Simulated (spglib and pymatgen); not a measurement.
Given:

```xyz
9
Lattice="0.0000 5.0667 5.0667 5.0667 0.0000 5.0667 5.0667 5.0667 0.0000" Properties=species:S:1:pos:R:3 pbc="T T T"
Tl     2.5334     2.5334     2.5334
Tl     7.6001     7.6001     7.6001
Te     0.0000     0.0000     0.0000
Cl     5.0667     7.5910     5.0667
Cl     5.0667     2.5425     5.0667
Cl     2.5425     5.0667     5.0667
Cl     7.5910     5.0667     5.0667
Cl     5.0667     5.0667     7.5910
Cl     5.0667     5.0667     2.5425
```

Problem. Find the space group, the conventional cell and the occupied Wyckoff positions.

Solution. Cubic, point group m-3m, Pearson symbol cF36; the primitive cell holds 9 atoms. Sites, in one of the equivalent choices of origin:

Space group Fm-3m (No. 225); a = 10.1335 Å, b = 10.1335 Å, c = 10.1335 Å, α = 90.00°, β = 90.00°, γ = 90.00°

| atom | site | symmetry | x | y | z |
|---|---|---|---|---|---|
| Tl | 8c | -43m | 0.2500 | 0.2500 | 0.2500 |
| Te | 4a | m-3m | 0.0000 | 0.0000 | 0.0000 |
| Cl | 24e | 4m.m | 0.0000 | 0.0000 | 0.2509 |

Structure: Materials Project mp-27833, relaxed with DFT. (spglib and pymatgen; tolerance 0.01 Å.)
